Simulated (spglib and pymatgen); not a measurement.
This cell was written in a non-standard basis with a shifted origin.

```xyz
18
Lattice="-2.0370 0.0000 7.2172 -14.5762 0.0000 7.2172 -8.3066 -2.9290 7.2172" Properties=species:S:1:pos:R:3 pbc="T T T"
Ba   -13.1720    -1.7232     8.8351
Ba   -16.0296    -1.7232    12.1182
Ba   -12.3513    -1.7232    12.7692
Cu    -7.6152    -1.7232     7.4111
Cu   -20.7657    -1.7232    17.4762
Er   -18.8503    -1.7232    15.1458
Er    -9.5306    -1.7232     9.7416
O    -13.9688    -0.0807    10.8588
O     -2.8085    -0.3859     2.5049
O     -9.9194    -1.7232    12.0431
O     -6.1055    -0.4368     6.8114
O     -5.6623    -0.4368     3.6416
O     -0.6527    -0.1316     0.7309
O    -12.3751    -0.0807     6.8114
O    -11.1151    -0.1316     9.7221
O    -18.4615    -1.7232    12.8442
O     -8.9592    -0.3859     7.9481
Pt    -5.8839    -1.7232     5.2265
```

Q: What is the symmetry of this crystal? Give space group, standard cell and sites.

A: Monoclinic, point group 2/m, Pearson symbol mS36; the primitive cell holds 18 atoms. Sites, in one of the equivalent choices of origin:

Space group C2/m (No. 12); a = 12.5392 Å, b = 5.8580 Å, c = 7.4991 Å, α = 90.00°, β = 105.76°, γ = 90.00°

```tsv
atom	site	symmetry	x	y	z
Ba	2a	2/m	0.0000	0.0000	0.0000
Ba	4i	m	0.1540	0.0000	0.5451
Er	4i	m	0.3108	0.0000	0.1256
Cu	4i	m	0.0889	0.5000	0.1973
Pt	2d	2/m	0.0000	0.5000	0.5000
O	4i	m	0.3316	0.0000	0.4445
O	8j	1	0.1840	0.2717	0.1229
O	8j	1	0.0180	0.7196	0.7196
```

Coordinates from mp-8837 of the Materials Project (computed, not measured). By spglib and pymatgen, symprec 0.01 Å.
